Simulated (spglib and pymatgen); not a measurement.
## TiTl5F9: one structure

```
CELL_PARAMETERS angstrom
      7.77698     0.00000     0.00000
      0.00000    10.94411     0.00000
      0.00000     0.00000     6.68508
ATOMIC_POSITIONS crystal
  Ti 0.00000 0.75300 0.49920
  Ti 0.00000 0.24700 0.99920
  Tl 0.73620 0.58130 0.03800
  Tl 0.26380 0.41870 0.53800
  Tl 0.26380 0.58130 0.03800
  Tl 0.73620 0.41870 0.53800
  Tl 0.50000 0.74840 0.46840
  Tl 0.50000 0.25160 0.96840
  Tl 0.26610 0.08200 0.45260
  Tl 0.73390 0.91800 0.95260
  Tl 0.73390 0.08200 0.45260
  Tl 0.26610 0.91800 0.95260
  F  0.00000 0.09190 0.11840
  F  0.00000 0.90810 0.61840
  F  0.17440 0.29800 0.17670
  F  0.82560 0.70200 0.67670
  F  0.82560 0.29800 0.17670
  F  0.17440 0.70200 0.67670
  F  0.50000 0.03080 0.17020
  F  0.50000 0.96920 0.67020
  F  0.50000 0.51050 0.30460
  F  0.50000 0.48950 0.80460
  F  0.82710 0.80490 0.31950
  F  0.17290 0.19510 0.81950
  F  0.17290 0.80490 0.31950
  F  0.82710 0.19510 0.81950
  F  0.00000 0.59840 0.37890
  F  0.00000 0.40160 0.87890
  F  0.50000 0.24830 0.54560
  F  0.50000 0.75170 0.04560
```

Write the same structure as an XYZ file.


```xyz
30
Lattice="7.7770 0.0000 0.0000 0.0000 10.9441 0.0000 0.0000 0.0000 6.6851" Properties=species:S:1:pos:R:3 pbc="T T T"
Ti     0.0000     8.2409     3.3372
Ti     0.0000     2.7032     6.6797
Tl     5.7254     6.3618     0.2540
Tl     2.0516     4.5823     3.5966
Tl     2.0516     6.3618     0.2540
Tl     5.7254     4.5823     3.5966
Tl     3.8885     8.1906     3.1313
Tl     3.8885     2.7535     6.4738
Tl     2.0695     0.8974     3.0257
Tl     5.7075    10.0467     6.3682
Tl     5.7075     0.8974     3.0257
Tl     2.0695    10.0467     6.3682
F      0.0000     1.0058     0.7915
F      0.0000     9.9383     4.1341
F      1.3563     3.2613     1.1813
F      6.4207     7.6828     4.5238
F      6.4207     3.2613     1.1813
F      1.3563     7.6828     4.5238
F      3.8885     0.3371     1.1378
F      3.8885    10.6070     4.4803
F      3.8885     5.5870     2.0363
F      3.8885     5.3571     5.3788
F      6.4323     8.8089     2.1359
F      1.3446     2.1352     5.4784
F      1.3446     8.8089     2.1359
F      6.4323     2.1352     5.4784
F      0.0000     6.5490     2.5330
F      0.0000     4.3952     5.8755
F      3.8885     2.7174     3.6474
F      3.8885     8.2267     0.3048
```

The structure is the DFT-relaxed one (GGA, GGA+U or r2SCAN) of Materials Project entry mp-1101020. By spglib and pymatgen, symprec 0.01 Å.
